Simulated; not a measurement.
## KScS2: optical spectrum from first principles

Wanted: where KScS2 starts to absorb, how strongly, and its refractive index.

Main program and level: unnamed code; DFT, PBE, plane-wave PAW, default files, scalar-relativistic, independent-particle optical response without local fields.

## Step 1: Set-up

It takes space group R-3m (No. 166, trigonal). Conventional cell: a = 3.811 Å, b = 3.811 Å, c = 21.719 Å, α = 90.00°, β = 90.00°, γ = 120.00°. Nearest to Sc lie 6 S at 2.61 Å. Nearest to K lie 6 S at 3.13 Å. Nearest to S lie 3 Sc at 2.61 Å and 3 K at 3.13 Å. Farther neighbours and most contacts between anions are not listed.

## Step 2: Ground state and bands

First the ground state: is it a metal or has it a gap?

This step: DFT, PBE, plane-wave PAW, default files, scalar-relativistic, ground state.

Input file input.yaml:

```yaml
crystal:
  lattice:
    - [1.9053, 1.1000254679, 7.2396666667]
    - [-1.9053, 1.1000254679, 7.2396666667]
    - [0.0, -2.2000509358, 7.2396666667]
  atoms:
    - { symbol: Sc, position: [0.5, 0.5, 0.5] }
    - { symbol: K, position: [0.0, 0.0, 0.0] }
    - { symbol: S, position: [0.76887, 0.76887, 0.76887] }
    - { symbol: S, position: [0.23113, 0.23113, 0.23113] }
kpoints:
  mp_grid: { grid: [7, 7, 7] }
  band_path:
    path:
      - [[0.0, 0.0, 0.0], [0.5, 0.0, 0.0], [0.5, 0.18205803, -0.18205803]]
      - [[0.81794197, 0.5, 0.18205803], [0.5, 0.5, 0.5], [0.0, 0.0, 0.0], [0.34102901, 0.0, -0.34102901]]
      - [[0.65897099, 0.34102901, 0.0], [0.5, 0.5, 0.0], [0.65897099, 0.65897099, 0.18205803], [0.5, 0.5, 0.5]]
      - [[0.5, 0.0, 0.0], [0.81794197, 0.34102901, 0.34102901]]
    npoints: 6
scf:
  occupations: { method: fermi_dirac, width: 0.05 }
  n_extra_bands: 8
hamiltonian:
  xc: pbe
  pseudopotentials: { kind: paw }
output:
  forces: true
  stress: true
  populations: true
  write_bands: true
  write_density: true
  write_potential: true
  elf: true
  volumetric_format: npy
```

Run with:

```bash
$ dft run input.yaml --threads 4 --pin off --max-ram 8192MiB --backend cpu --events-out ev --progress --plain --runs-dir out
```

Numbers of over 12 decimals in the logs are rounded to 6 here.

Output:

```text
basis.fft_grid_basis auto: the FFT boxes are laid along the combinations [[1, -1, 0], [0, 1, 0], [0, -1, 1]] of the cell's own vectors, 3.811, 7.567 and 3.811 Å long. The dense box has 27×54×27 points. Along the cell's own vectors, as sized, it would have 54×54×54, 4.00 times as many. Of the 12 symmetry operations that the crystal satisfies within crystal.symmetry.tolerance (time reversal apart; of a slab, those that [...]
scf.n_extra_bands = 8 over 16 filled bands (N_el = 32.0): the run solves 24 bands
Engine: dft, x86_64-unknown-linux-gnu
Pseudopotentials: kind: paw
Pseudopotential: Sc, paw, valence charge 11, recommended cutoff 420 eV (normal), Sc.paw
Pseudopotential: K, paw, valence charge 9, recommended cutoff 420 eV (normal), K.paw
Pseudopotential: S, paw, valence charge 6, recommended cutoff 420 eV (normal), S.paw
Functional definition: PBE
  parameter kappa = 0.804
  parameter beta = 0.066725
  exchange = pbe_x(kappa = kappa, mu = beta*pi^2/3)
  correlation = pbe_c(beta = beta)
Crystal: 4 atoms, lattice volume = 91.041 Å³
Basis set: ecut = 420 eV, 1777 PW (Γ), FFT grids on a1−a2, a2, −a2+a3, exchange–correlation on 54×108×54 points (8 copies of the dense FFT grid, shifted against one another)
Bands: 24, of which v1, the nominal top of the filled ones, is band 16 counted from 1 (15 counted from 0)
Symmetry: 12 space group operations
Space group: R-3m (ITA 166), of the structure as read, at distance tolerance 4.5e-5 Å
k-points: 44 of 343
Non-local potential: Sc, projectors of the file, l = 0: 3, l = 1: 2, l = 2: 3, l = 3: 1
Non-local potential: K, projectors of the file, l = 0: 3, l = 1: 2, l = 2: 2
Non-local potential: S, projectors of the file, l = 0: 2, l = 1: 2, l = 2: 2
PAW form: soft (Blöchl's): semilocal exchange-correlation on the pseudo side does not see the compensation charge
PAW one-centre angular grid: Sc, 590 points (default); XC on 64 Gauss nodes
PAW one-centre angular grid: K, 110 points (default); XC on 64 Gauss nodes
PAW one-centre angular grid: S, 110 points (default); XC on 64 Gauss nodes
Initial density: superposition of atomic densities (neutral atoms: chi_scale 0, normalization atom), corrected by the library's trained network
Initial wavefunctions: pseudopotential atomic-orbital guess
Functional: x = pbe(κ = 0.804, μ = 0.219515), c = pbe(β = 0.066725)
SCF iter   1: F=—  HF=-5484.800096 eV  |F-HF|=—  |Δ(HF+E_count)|=         —  Δρ=6.97e-4  dr2=5.69e-4  ethr=1.77e-3  ⟨swp⟩=6.4  Hψ=5402  notcnv=0  defer=2
preconditioner: auto → Resta (q_TF=auto, 2.292 Å⁻¹)  ε∞=3.7  [insulator: Δε(μ)=1.766 eV  Ē_g=11.079 eV  σ=0.050 eV  W_gap=1.00  n_scr=22 (ndim 8)  ℏωp=18.3 eV  f_vac=0.023  D(μ)=0.00/eV (n_scr^D=0)  ε∞_Penn≈3.7]
SCF iter   2: F=—  HF=-5484.799555 eV  |F-HF|=—  |Δ(HF+E_count)|=   5.41e-4  Δρ=2.97e-4  dr2=9.18e-5  ethr=1.78e-6  ⟨swp⟩=2.2  Hψ=2068  notcnv=0  defer=13
SCF iter   3: F=—  HF=-5484.799570 eV  |F-HF|=—  |Δ(HF+E_count)|=   1.46e-5  Δρ=1.54e-4  dr2=1.77e-5  ethr=2.87e-7  ⟨swp⟩=2.0  Hψ=1224  notcnv=0  defer=13
SCF iter   4: F=—  HF=-5484.799604 eV  |F-HF|=—  |Δ(HF+E_count)|=   3.41e-5  Δρ=2.56e-5  dr2=5.34e-7  ethr=5.53e-8  ⟨swp⟩=2.1  Hψ=1398  notcnv=0  defer=13
iter 5 did not close the SCF: its close was put off for the readings that it lacked (scf_convergence_deferred on its scf_iter line)
SCF iter   5: F=-5484.799605 eV  HF=-5484.799605 eV  |F-HF|=7.51e-8  |Δ(HF+E_count)|=   9.79e-7  Δρ=5.74e-6  dr2=5.53e-8  ethr=1.67e-9  ⟨swp⟩=2.0  Hψ=1441  notcnv=0  defer=13
SCF iter   6: F=-5484.799605 eV  HF=-5484.799605 eV  |F-HF|=5.77e-9  |Δ(HF+E_count)|=   8.97e-8  Δρ=1.71e-6  dr2=2.83e-9  ethr=1.73e-10  ⟨swp⟩=9.5  Hψ=6263  notcnv=0
SCF 1 converged in 6 iterations: F = -5484.799605 eV  dr2 = 2.83e-9
  greatest PAW one-centre occupation: 0.998 electrons in one spin orbital (limit 2), on the Sc atom at site 0 (counted from 0), in its partial waves of l = 0
NSCF: frozen V_eff on 58 k-points
SCF converged after 6 iterations
Free energy (F): -5484.799605 eV
Harris-Foulkes:  -5484.799605 eV  (|F-HF|=5.77e-9)
Internal energy: -5484.799605 eV  (E = F + TS)
E sigma→0 (E₀):  -5484.799605 eV
Fermi energy:    7.039996 eV
--- Per-component energies (eV) ---
  E_band       = -269.056073
  E_kinetic    = 732.271634
  E_local      = -1757.682016  (includes V_loc(G=0)·N_el)
  E_nonlocal   = 149.005218
  E_hartree    = 616.915972
  E_xc         = -437.122103
  E_vxc        = -473.390983  (∫ρ·V_xc dr)
  E_paw        = -2936.881649  (= ΣΔE_a)
  E_vpaw       = -153.091879  (= ΣTr[D̂ρ^β])
  E_aug_tail   = 0.000010  (compensation charges beyond the density's cutoff)
  E_ewald      = -1851.306671
  E_smearing   = -0.000000  (= −TS)
  E_closure    = 0.000000  (closes the sum)
  Σ components = -5484.799605   (vs F -5484.799605, Δ=0.00e0)
--- Forces (eV/Å), atoms counted from 1 ---
  atom   1  Sc     0.00000000     0.00000000    -0.00000000
  atom   2  K      0.00000000     0.00000000     0.00000000
  atom   3  S      0.00000000    -0.00000000    -0.03082912
  atom   4  S      0.00000000     0.00000000     0.03082912
  max |Σ_I F_I| component: 0.00e0 eV/Å
--- Stress (GPa, compression-positive) ---
        1.283392       0.000000       0.000000
        0.000000       1.283392       0.000000
       -0.000000       0.000000       1.177475
  P = ⅓ Tr σ = 1.2481 GPa (12.481 kbar)
--- Band table (eV; the first three rows and the last of 44) ---
  k-point 0: bands = [... 12 lower, 4.4065, 5.7341, 6.1623, 6.1623, 8.6290, 8.6290, 8.8578, 10.1385, ... 4 higher]
  k-point 1: bands = [... 12 lower, 4.4535, 5.2434, 5.7935, 5.8526, 8.5976, 8.9618, 9.1072, 10.1922, ... 4 higher]
  k-point 2: bands = [... 12 lower, 4.0768, 4.5505, 5.3557, 5.5008, 8.3779, 9.3922, 9.5563, 10.2069, ... 4 higher]
  k-point 43: bands = [... 12 lower, 4.4793, 5.3010, 5.3756, 5.8010, 8.5486, 8.9588, 9.3632, 10.0820, ... 4 higher]
--- Löwdin populations: 4 sites ---
  site symbol       q [e]
     0     Sc     10.1267
     1      K      8.2687
     2      S      6.7274
     3      S      6.7274
  spilling = 0.004679 (of n_electrons = 32.000000)
```

Run time: 3.2 s. Hardware: 4 threads of Intel Xeon Platinum 8375C at 2.90GHz (Ice Lake), shared host; peak memory 0.51 GiB; 8.1 s of CPU time.

Read-outs, printed or worked out from the files:

```
free energy                  : -5484.7996 eV
Fermi energy                 : 7.040 eV
gap by band count            : 1.782 eV
electrons                    : 32
symmetry operations          : 12
pressure                     : 1.248 GPa
volume                       : 91.04 Å³
gap on the path              : 1.745 eV
least direct gap on the path : 2.467 eV
```

There is a gap, 1.74 eV on the path, so no carriers' term is needed. The cell is left with a pressure of 1.2 GPa and forces up to 0.03 eV/Å, as it stands unrelaxed at this level.

Electronic bands along the path, in eV, zero at the Fermi level; v1 is the highest filled band, c1 the lowest empty one:

```
    point     v4     v3     v2     v1    c1    c2    c3    c4
        Γ  -2.63  -1.31  -0.88  -0.88  1.59  1.59  1.82  3.10
  halfway  -2.77  -2.51  -1.57  -1.42  1.40  2.27  2.42  3.10
        L  -2.50  -2.42  -2.38  -2.02  1.16  2.55  2.62  3.81
  halfway  -2.88  -2.61  -2.32  -2.32  1.67  2.48  2.50  3.41
       B1  -3.51  -2.58  -2.38  -2.36  1.85  2.39  2.47  3.59
jump to B  -3.51  -2.58  -2.38  -2.36  1.85  2.39  2.47  3.59
  halfway  -2.61  -2.55  -1.89  -1.52  1.73  1.78  2.60  3.13
        Z  -2.59  -2.21  -0.98  -0.98  1.61  1.61  2.08  3.64
  halfway  -2.61  -1.74  -0.93  -0.93  1.60  1.60  1.98  3.39
        Γ  -2.63  -1.31  -0.88  -0.88  1.59  1.59  1.82  3.10
  halfway  -3.00  -2.60  -2.00  -1.54  1.80  2.03  2.60  3.09
        X  -3.55  -2.58  -2.39  -2.36  1.86  2.42  2.45  3.55
jump to Q  -3.55  -2.58  -2.39  -2.36  1.86  2.42  2.45  3.55
  halfway  -2.85  -2.55  -2.33  -2.13  1.35  2.50  2.51  3.58
        F  -2.65  -2.49  -1.99  -1.93  0.87  2.54  2.62  3.70
  halfway  -2.64  -2.48  -2.00  -1.93  0.88  2.54  2.62  3.70
       P1  -2.63  -2.48  -2.03  -1.94  0.93  2.54  2.62  3.72
  halfway  -2.52  -2.46  -1.54  -1.51  1.28  2.24  2.45  2.99
        Z  -2.59  -2.21  -0.98  -0.98  1.61  1.61  2.08  3.64
jump to L  -2.50  -2.42  -2.38  -2.02  1.16  2.55  2.62  3.81
  halfway  -2.57  -2.44  -2.23  -1.99  1.08  2.55  2.62  3.81
        P  -2.63  -2.48  -2.03  -1.94  0.93  2.54  2.62  3.72
```

Electrostatic potential energy in the ac plane of the conventional cell at fractional y = 0.000, with atoms of Sc and K and S within 0.2 Å of it. With pseudopotentials it is smooth inside the atoms' cores, unlike the true potential.

Ten even steps from '_' (-29 eV) to '@' (11 eV), each cell a mean:
```
..::==##%%@@@@@@@@@@%%**--..
@@@@@@@@@@@@@@@@@@@@@@@@@@@@
@@@@@@@@@@@@%%%%@@@@@@@@@@@@
@@@@@@@@%%%%%%##%%%%@@@@@@@@
++++##%%%%%%%%%%%%%%@@%%**++
..__..**@@@@@@@@@@@@%%==____
****%%@@@@@@@@@@@@@@@@%%##**
@@@@@@@@@@%%%%%%%%%%@@@@@@@@
@@@@@@@@@@%%%%%%%%@@@@@@@@@@
@@@@@@@@@@@@@@@@@@@@@@@@@@@@
##%%%%@@@@@@@@@@@@@@@@@@%%%%
____::++%%@@@@@@@@%%##==..__
....--**%%@@@@@@@@%%##++::..
%%%%@@@@@@@@@@@@@@@@@@@@@@%%
@@@@@@@@@@@@@@@@@@@@@@@@@@@@
@@@@@@@@@@%%%%%%%%%%@@@@@@@@
@@@@@@@@@@%%%%%%%%@@@@@@@@@@
====**%%@@@@@@@@@@@@@@%%**==
..__..**@@@@@@@@@@@@%%==____
**##%%@@%%%%%%##%%%%@@%%%%##
@@@@@@@@@@%%%%%%%%%%@@@@@@@@
@@@@@@@@@@@@@@%%@@@@@@@@@@@@
%%%%@@@@@@@@@@@@@@@@@@@@%%%%
____::**%%@@@@@@@@@@%%++..__
```

Valence density in the ac plane of the conventional cell at fractional y = 0.000, with atoms of Sc and K and S within 0.2 Å of it. It is the smooth field of the valence electrons, not physical close to the nuclei.

Ten steps, logarithmic in the rise over the least value, from '_' (0.0 e/Å³) to '@' (5.1 e/Å³), each cell a mean:
```
%%%%**==::..______..--++##%%
::::....::::----::::......::
____..::--========--::....__
......::::--------::::::....
++++++==--::::::::::--==++++
++****++==::....::--==****++
++++==--::........::--==++++
..........::::--::::........
________..::::::::....______
____....::::----::::....____
--::::::----======----::::--
@@@@##++--::::::::::--**%%@@
@@%%##==--------------++%%@@
....::::----======--::::::..
______....::::::::::....____
________..::::--::::..______
::........::::::::..........
**++++==--........::--==++**
++****++==::....::--==****++
++++==----::::::::::--====++
......::::----==----::......
____..::----======--::....__
----::....::::::::::..::::--
@@%%##++::..______..--**%%%%
```

(Part 1 of 3 ends here.)

[Logs are printed without paths, hosts, clocks, repeated set-up lines and the standing remarks that a program may print on its own settings, such as how far it seeks lower states.]

[Hosts, paths, dates, database ids (printed as entryN), source tags and the programs' standing remarks are cut or masked in the printed files.]
